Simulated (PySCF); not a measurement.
Gas-phase reaction: AlH3 + 2 HCl = AlCl2 + 5 H

Computed with PySCF and rigid-rotor harmonic-oscillator thermochemistry at 1 bar. † marks an energy on the PBE0/def2-TZVP geometry and frequencies; other levels use their own. MP2 freezes the core. Open shells (unrestricted): AlCl2 (multiplicity 2), H (multiplicity 2); the rest are closed-shell singlets. AlH3: computed as isolated molecules; such fragments, hydroxides, amides, oligomers or adducts are transient or little studied in the gas. MP2 isn't extrapolated to the basis-set limit.

MP2/def2-SVP† gives ΔH°(298 K) = 807 kJ.

Problem. What do ωB97X-V/def2-TZVP†, PBE0/def2-TZVP, MP2/def2-TZVPP† give?

Solution. ωB97X-V/def2-TZVP†: 912 kJ; PBE0/def2-TZVP: 862 kJ; MP2/def2-TZVPP†: 846 kJ. For scale, ΔH°(298 K) is 807 kJ at this level, 914 kJ at ωB97M-V/def2-TZVP†, and runs from 606 to 1182 kJ over the 20 levels computed.
